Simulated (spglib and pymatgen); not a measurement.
Space group Pnma (No. 62); a = 7.6828 Å, b = 4.1054 Å, c = 10.1149 Å, α = 90.00°, β = 90.00°, γ = 90.00°

```json
[
 {"atom": "Sm", "site": "4c", "symmetry": ".m.", "x": "0.2285", "y": "0.2500", "z": "0.3418"},
 {"atom": "Te", "site": "4c", "symmetry": ".m.", "x": "0.0882", "y": "0.2500", "z": "0.6489"},
 {"atom": "As", "site": "4c", "symmetry": ".m.", "x": "0.0928", "y": "0.2500", "z": "0.0386"}
]
```

All Sm atoms are moved by 0.15 Å along [010], the rest is kept.

Problem. What space group results, and how do the sites split?

Solution. Orthorhombic, point group mm2 (order 4, from 8), Pearson symbol oP12. Geometry alone; nothing is said of energy. Sites in one of the equivalent settings:

Space group Pna2₁ (No. 33); a = 7.6828 Å, b = 10.1149 Å, c = 4.1054 Å, α = 90.00°, β = 90.00°, γ = 90.00°

```csv
atom,site,symmetry,x,y,z
Sm,4a,1,0.2285,0.3418,0.2135
Te,4a,1,0.0882,0.6489,0.2500
As,4a,1,0.0928,0.0386,0.2500
```

The structure is the DFT-relaxed one (GGA, GGA+U or r2SCAN) of Materials Project entry mp-1208842. Worked out with spglib and pymatgen to 0.01 Å.
